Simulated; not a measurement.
Relaxation path of C3Ti3 (start arrangement: chair, atoms in the order Ti-C-Ti-C-Ti-C). Method: PBE0-D3(BJ)/def2-TZVP, restricted as run.

```xyz
6

Ti     2.2678     0.0000     0.4101
C      1.1339     1.9640    -0.4101
Ti    -1.1339     1.9640     0.4101
C     -2.2678     0.0000    -0.4101
Ti    -1.1339    -1.9640     0.4101
C      1.1339    -1.9640    -0.4101
```
Charge 0, spin multiplicity 1.

Energy above the end point at the optimiser's evaluations (trial steps that it rejected included):

```
evaluation | kcal/mol
        1 | ############################## 290.88
        2 | ################# 166.18
        3 | ###### 58.29
        4 |  1.00
        5 |  0.14
        6 |  0.01
        7 |  0.01
        8 |  0.00
        9 |  0.00
```

Distances along the way (Å):

| evaluation | Ti1–Ti3 | Ti1–Ti5 | Ti3–Ti5 |
|---|---|---|---|
| 1 | 3.93 | 3.93 | 3.93 |
| 2 | 3.64 | 3.64 | 3.64 |
| 4 | 3.02 | 3.02 | 3.02 |
| 5 | 3.07 | 3.07 | 3.07 |
| 7 | 3.09 | 3.09 | 3.09 |
| 9 | 3.09 | 3.09 | 3.09 |

Outcome: the atoms rearrange to a network that is three-dimensional, 9 bonds (3 C with 2 neighbours, 3 Ti with 4 neighbours); minimum (C3v). The multiplicity was held at 1; other spin states were not compared, and one may lie lower. Another start of this set ends 46.5 kcal/mol lower at this level (three-dimensional, 12 bonds (2 C with 3 neighbours, 1 C with 5 neighbours, 2 Ti with 4 neighbours, 1 Ti with 5 neighbours); Cs).
